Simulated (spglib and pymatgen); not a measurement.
```cif
data_K8Te12Zr4
_chemical_formula_sum 'K8 Zr4 Te12'
_space_group_name_H-M_alt 'P21/c'
_space_group_IT_number 14
_space_group_name_Hall '-P 2ybc'
_cell_length_a 9.22875
_cell_length_b 14.27136
_cell_length_c 7.04736
_cell_angle_alpha 90.000
_cell_angle_beta 106.030
_cell_angle_gamma 90.000
loop_
_space_group_symop_operation_xyz
  'x, y, z'
  '-x, -y, -z'
  '-x, y+1/2, -z+1/2'
  'x, -y+1/2, z+1/2'
loop_
_atom_site_label
_atom_site_type_symbol
_atom_site_symmetry_multiplicity
_atom_site_Wyckoff_symbol
_atom_site_fract_x
_atom_site_fract_y
_atom_site_fract_z
_atom_site_occupancy
K1 K 4 e 0.34367 0.46233 0.16384 1
K2 K 4 e 0.10255 0.13696 0.05980 1
Zr1 Zr 4 e 0.70672 0.24963 0.19248 1
Te1 Te 4 e 0.27525 0.91508 0.07291 1
Te2 Te 4 e 0.46511 0.18706 0.33465 1
Te3 Te 4 e 0.07758 0.65101 0.00108 1
```

Problem. List the strongest reflections for Fe Kα radiation (λ = 1.93735 Å).

Solution. Simulated powder pattern, Fe Kα, λ = 1.93735 Å (kinematic, ideal powder, no thermal factors, no anomalous dispersion; the 30 strongest lines at most, above 1 %, up to 2θ = 90°):

| 2θ (°) | d (Å) | I/Imax (%) | hkl |
|---|---|---|---|
| 14.78 | 7.533 | 100 | (110) |
| 15.60 | 7.136 | 34 | (020) |
| 27.26 | 4.111 | 19 | (-2 1 1) |
| 28.82 | 3.893 | 15 | (031) |
| 29.80 | 3.767 | 8.1 | (220) |
| 32.11 | 3.503 | 28 | (-1 0 2) |
| 33.09 | 3.402 | 10.0 | (-1 1 2) |
| 34.03 | 3.310 | 14 | (140) |
| 34.92 | 3.229 | 13 | (211) |
| 35.39 | 3.187 | 18 | (-2 3 1) |
| 35.74 | 3.157 | 20 | (041) |
| 36.38 | 3.103 | 36 | (-1 4 1) |
| 37.60 | 3.006 | 50 | (221) |
| 39.37 | 2.876 | 15 | (-2 2 2) |
| 40.17 | 2.821 | 8.8 | (-1 3 2) |
| 40.60 | 2.792 | 39 | (-3 2 1) |
| 42.17 | 2.693 | 21 | (122) |
| 43.22 | 2.630 | 11 | (051) |
| 44.28 | 2.571 | 17 | (-3 1 2) |
| 45.60 | 2.499 | 10 | (-1 4 2) |
| 45.97 | 2.481 | 7.7 | (132) |
| 46.45 | 2.456 | 17 | (042) |
| 50.04 | 2.290 | 9.9 | (-3 3 2) |
| 52.47 | 2.191 | 15 | (410) |
| 53.91 | 2.137 | 9.1 | (232) |
| 55.05 | 2.096 | 19 | (260) |
| 56.84 | 2.035 | 9.0 | (113) |
| 57.62 | 2.010 | 11 | (-3 2 3) |
| 67.00 | 1.755 | 8.4 | (-1 0 4) |
| 68.84 | 1.714 | 11 | (441)+(361) |

Coordinates from mp-29602 of the Materials Project (computed, not measured). By spglib and pymatgen, symprec 0.01 Å.
